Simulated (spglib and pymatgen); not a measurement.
Simulated powder pattern, Fe Kα, λ = 1.93735 Å (kinematic, ideal powder, no thermal factors, no anomalous dispersion; the 14 strongest lines at most, above 1 %, up to 2θ = 90°):

| 2θ (°) | I/Imax (%) |
|---|---|
| 9.93 | 19 |
| 19.94 | 4.9 |
| 29.33 | 14 |
| 35.72 | 100 |
| 40.51 | 4.7 |
| 50.80 | 30 |
| 52.02 | 31 |
| 62.57 | 4.8 |
| 64.71 | 19 |
| 67.94 | 6.4 |
| 70.58 | 3.6 |
| 75.68 | 9.9 |
| 85.64 | 13 |
| 87.56 | 18 |

Question: Pick the candidate that matches the pattern.
A. La2AsI2, P-3m1 (No. 164), a = b = 4.4176 Å, c = 11.1920 Å, α = β = 90.00°, γ = 120.00°
B. La2GeI2, P-3m1 (No. 164), a = b = 4.5045 Å, c = 11.8103 Å, α = β = 90.00°, γ = 120.00°
C. LaAsS, Pnma (No. 62), a = 17.7883 Å, b = 3.9773 Å, c = 4.0749 Å, α = β = γ = 90.00°
D. LaAsO4, I4₁/a, origin choice 1 (No. 88), a = b = 5.1950 Å, c = 11.8434 Å, α = β = γ = 90.00°

Answer: A, La2AsI2, P-3m1 (No. 164), a = b = 4.4176 Å, c = 11.1920 Å, α = β = 90.00°, γ = 120.00°

Other candidates: La2GeI2, DFT-relaxed, Materials Project mp-570597; LaAsO4, DFT-relaxed, Materials Project mp-1095309; LaAsS, DFT-relaxed, Materials Project mp-1103471.

Coordinates from mp-1206607 of the Materials Project (computed, not measured). By spglib and pymatgen, symprec 0.01 Å.
